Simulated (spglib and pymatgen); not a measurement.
## Zn₃CdSe₄: one structure

The cell below is in an arbitrary setting: basis, origin, orientation and order of atoms are not standard.

```xyz
8
Lattice="-4.6331 0.2471 -5.4795 -3.0849 -6.3666 -10.2282 -7.6580 3.1477 0.3504" Properties=species:S:1:pos:R:3 pbc="T T T"
Cd    -1.0495     0.3359    -0.1403
Se    -6.9184     2.3189    -1.3459
Se    -3.2551     0.8132    -1.5135
Se    -7.0218    -2.2650    -9.3048
Se   -10.8323    -0.6606    -8.9992
Zn    -8.7295    -1.1491    -7.8049
Zn    -4.9124    -2.7180    -7.9796
Zn    -4.8764     1.9132     0.0498
```

Q: What is the symmetry of this crystal? Give space group, standard cell and sites.

A: Orthorhombic, point group mm2, Pearson symbol oS16; the primitive cell holds 8 atoms. Sites, in one of the equivalent choices of origin:

Space group Amm2 (No. 38); a = 4.140 Å, b = 8.287 Å, c = 11.727 Å, α = β = γ = 90.00°

```csv
atom,site,symmetry,x,y,z
Zn,2a,mm2,0.0000,0.0000,0.9998
Zn,4e,m..,0.5000,0.2508,0.2499
Cd,2a,mm2,0.0000,0.0000,0.5011
Se,2b,mm2,0.5000,0.5000,0.8632
Se,4d,m..,0.0000,0.2392,0.1306
Se,2b,mm2,0.5000,0.5000,0.3748
```

Coordinates from mp-1215531 of the Materials Project (computed, not measured). (spglib and pymatgen; tolerance 0.01 Å.)
